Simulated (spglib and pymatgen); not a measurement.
## YAlPd structure problem

```cif
data_Al3Pd3Y3
_chemical_formula_sum 'Y3 Al3 Pd3'
_space_group_name_H-M_alt 'P-62m'
_space_group_IT_number 189
_space_group_name_Hall 'P -6 -2'
_cell_length_a 7.14819
_cell_length_b 7.14819
_cell_length_c 4.04128
_cell_angle_alpha 90.000
_cell_angle_beta 90.000
_cell_angle_gamma 120.000
loop_
_atom_site_label
_atom_site_type_symbol
_atom_site_symmetry_multiplicity
_atom_site_Wyckoff_symbol
_atom_site_fract_x
_atom_site_fract_y
_atom_site_fract_z
_atom_site_occupancy
Y1 Y 3 g 0.41620 0.41620 0.50000 1
Al1 Al 3 f 0.00000 0.23512 0.00000 1
Pd1 Pd 2 c 0.33333 0.66667 0.00000 1
Pd2 Pd 1 b 0.00000 0.00000 0.50000 1
```

Problem. Compute the powder pattern for Cu Kα1 radiation (λ = 1.54056 Å).

Solution. Simulated powder pattern, Cu Kα1, λ = 1.54056 Å (kinematic, ideal powder, no thermal factors, no anomalous dispersion; the 30 strongest lines at most, above 1 %, up to 2θ = 90°):

```
2θ (°)  d (Å)  I/Imax (%)         hkl
------  -----  ----------  ----------
14.30   6.191         2.8  (1 0 -1 0)
24.89   3.574          41  (1 1 -2 0)
26.31   3.384          20  (1 0 -1 1)
28.82   3.095          12  (2 0 -2 0)
33.44   2.677          62  (1 1 -2 1)
36.54   2.457         100  (2 0 -2 1)
38.44   2.340          18  (2 1 -3 0)
43.84   2.064          31  (3 0 -3 0)
44.72   2.025          32  (2 1 -3 1)
44.82   2.021          24      (0002)
51.07   1.787          13  (2 2 -4 0)
51.94   1.759          10  (1 1 -2 2)
53.31   1.717         9.5  (3 1 -4 0)
54.16   1.692         4.1  (2 0 -2 2)
58.35   1.580          15  (3 1 -4 1)
60.49   1.529         9.1  (2 1 -3 2)
64.49   1.444          18  (3 0 -3 2)
69.53   1.351         8.3  (4 1 -5 0)
70.18   1.340          21  (3 2 -5 1)
70.26   1.339         9.6  (2 2 -4 2)
72.13   1.308         7.6  (3 1 -4 2)
73.91   1.281         5.9  (4 1 -5 1)
75.33   1.261         5.6  (1 1 -2 3)
76.95   1.238         2.7  (5 0 -5 0)
77.16   1.235          11  (2 0 -2 3)
80.56   1.191         2.6  (3 3 -6 0)
81.19   1.184         9.0  (5 0 -5 1)
82.57   1.167         5.0  (2 1 -3 3)
86.54   1.124         4.8  (4 2 -6 1)
86.61   1.123         9.3  (4 1 -5 2)
```

Coordinates from mp-12961 of the Materials Project (computed, not measured). By spglib and pymatgen, symprec 0.01 Å.
